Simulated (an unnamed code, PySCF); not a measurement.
Gas-phase reaction (SMILES): C=CCB(OC)OC [dimethoxy(prop-2-enyl)borane] + F (HF) -> COB(F)OC + C=CC; hydrogen fluoride cleaves one B-C bond, a model of a ligand-exchange step.

Each molecule is optimised on its own at B3LYP-D3(BJ)/def2-TZVP (unnamed code), one conformer each, not searched for the lowest. Correlated levels leave the core frozen unless marked. Spin-orbit coupling is left out. No relativistic terms. CBS marks a two-point X^-3 extrapolation of the correlation energy; Hartree-Fock from the larger set. The bracket is a focal-point correction in the basis named. Thermal terms are rigid-rotor harmonic-oscillator values from B3LYP-D3(BJ) frequencies (unnamed code or PySCF) at 298.15 K and 1 atm. 1 Eh = 627.5095 kcal/mol.

```csv
species,"E, RI-MP2/CBS(aug-cc-pVTZ,aug-cc-pVQZ)+[CCSD(T)-MP2]/aug-cc-pVTZ (unnamed code) (Eh)","E, PBE-D3(BJ)/def2-TZVPD (unnamed code + dftd3) (Eh)",H - E (Eh)
C=CCB(OC)OC,-372.09070,-372.19579,0.17200
F (HF),-100.39388,-100.39533,0.01259
COB(F)OC,-354.79031,-354.85725,0.10112
C=CC,-117.74462,-117.78176,0.08449
```

Problem. Work out ΔE and ΔH at 298.15 K at the first level, then ΔH at the second.

Solution. 
1. ΔE = [(-354.79031) + (-117.74462)] - [(-372.09070) + (-100.39388)] = -0.05035 Eh = -31.6 kcal/mol at RI-MP2/CBS(aug-cc-pVTZ,aug-cc-pVQZ)+[CCSD(T)-MP2]/aug-cc-pVTZ.
2. The terms H - E add up to 0.00102 Eh, so ΔH = (-0.05035 + (0.00102))×627.5095 = -31.0 kcal/mol.
3. At PBE-D3(BJ)/def2-TZVPD the same steps give ΔE = -30.1 and ΔH = -29.4 kcal/mol, a shift of +1.6 from the first level.
4. These values are not checked against measurement here, since the tables used lack a sound gas-phase enthalpy of formation for at least one species.
